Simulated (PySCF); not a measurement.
C₃H₇Ga, SMILES C=[CH][GaH][CH3].

Geometry optimised at r2SCAN-D4/def2-SVP. The structure was generated by enumeration; whether it is a known compound was not checked. Other conformers were not sampled.

These are r2SCAN-D4/def2-SVP (PySCF) values and carry that method's errors.

Frequencies are harmonic and unscaled.

```
mode  ν (cm⁻¹)  IR (km/mol)  moving atoms (share of kinetic energy)
----  --------  -----------  --------------------------------------
1           33          0.2                                  H 90 %
2           72          0.0                          C 58 %, H 37 %
3          112          0.7                 C 48 %, H 30 %, Ga 22 %
4          272          2.5                 C 63 %, H 27 %, Ga 10 %
5          418          7.8                                  H 97 %
6          448         31.6                          H 77 %, C 20 %
7          527         47.9                  C 48 %, H 44 %, Ga 8 %
8          577        101.1                 C 50 %, H 27 %, Ga 22 %
9          630         22.9                          H 60 %, C 34 %
10         679         67.0                          H 76 %, C 20 %
11         768         87.5                          H 81 %, C 17 %
12         988         31.0                          H 72 %, C 28 %
13         994         11.3                          H 87 %, C 13 %
14        1056         11.7                                  H 93 %
15        1206         12.4                          H 81 %, C 19 %
16        1264          2.4                          H 72 %, C 28 %
17        1410         18.7                          H 81 %, C 19 %
18        1424          1.8                                  H 96 %
19        1427          2.6                                  H 95 %
20        1636         23.2                          C 82 %, H 18 %
21        1942        197.7                                  H 99 %
22        3030          4.8                                  H 97 %
23        3090         31.6                                  H 95 %
24        3117         13.1                           H 92 %, C 8 %
25        3124          4.8                           H 91 %, C 9 %
26        3151          7.5                           H 91 %, C 9 %
27        3185         13.9                          H 89 %, C 11 %
```
